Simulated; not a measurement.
**MgS structure problem**

Space group P-6m2 (No. 187); a = 3.6107 Å, b = 3.6107 Å, c = 3.3054 Å, α = 90.00°, β = 90.00°, γ = 120.00°

```tsv
atom	site	symmetry	x	y	z
Mg	1a	-6m2	0.0000	0.0000	0.0000
S	1f	-6m2	0.6667	0.3333	0.5000
```

### Question
With the formal charges Mg +2, S -2, give the electrostatic site potentials and the Ewald energy per formula unit.

### Answer
Ewald energy -37.29 eV per MgS (-3598 kJ/mol). Potentials: Mg (1a) -18.65 V, S (1f) 18.65 V (zero of potential: the cell average). This is the point-charge term alone, without repulsion, polarisation or covalency.

The structure was relaxed: PBE, not spin-polarised, no dispersion term. This is a model phase: the elements were set into a structure type, and it need not exist. Analysis: spglib and pymatgen, 0.01 Å.
